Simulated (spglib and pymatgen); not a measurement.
```cif
data_Cs4F16Tl4
_chemical_formula_sum 'Cs4 Tl4 F16'
_space_group_name_H-M_alt 'Pbcm'
_space_group_IT_number 57
_space_group_name_Hall '-P 2c 2b'
_cell_length_a 6.56441
_cell_length_b 8.45824
_cell_length_c 8.54159
_cell_angle_alpha 90.000
_cell_angle_beta 90.000
_cell_angle_gamma 90.000
loop_
_atom_site_label
_atom_site_type_symbol
_atom_site_symmetry_multiplicity
_atom_site_Wyckoff_symbol
_atom_site_fract_x
_atom_site_fract_y
_atom_site_fract_z
_atom_site_occupancy
Cs1 Cs 4 d 0.51658 0.30223 0.25000 1
Tl1 Tl 4 a 0.00000 0.00000 0.00000 1
F1 F 8 e 0.29448 0.06758 0.05633 1
F2 F 4 d 0.09752 0.47982 0.25000 1
F3 F 4 c 0.11794 0.75000 0.00000 1
```

Do the factor-group analysis of the Γ-point phonons.

Point group mmm, 24 atoms in the primitive cell, 72 modes. Γ = 8Ag + 9B1g + 7B2g + 6B3g + 9Au + 10B1u + 12B2u + 11B3u. Acoustic: B1u + B2u + B3u. IR active: 9B1u + 11B2u + 10B3u. Raman active: 8Ag + 9B1g + 7B2g + 6B3g. Silent: 9Au. (Labels as in phonopy's character tables, standard setting.)

Can this crystal be polar, piezoelectric or chiral, and how many independent tensor components has it?


```
Property                                                                               Result
------------------------  -------------------------------------------------------------------
Point group                                                                               mmm
Centre of inversion                                                                       yes
Chiral (Sohncke) group                                                                     no
Spontaneous polarisation                                                            forbidden
Dielectric tensor                                       3 independent; non-zero ε11, ε22, ε33
Piezoelectric tensor                                                                 all zero
Elastic tensor            9 independent; non-zero C11, C12, C13, C22, C23, C33, C44, C55, C66
```

(Cartesian frame: a along x, b in the xy plane; Voigt indices.)

The structure is the DFT-relaxed one (GGA, GGA+U or r2SCAN) of Materials Project entry mp-1541564. Worked out with spglib and pymatgen to 0.01 Å.
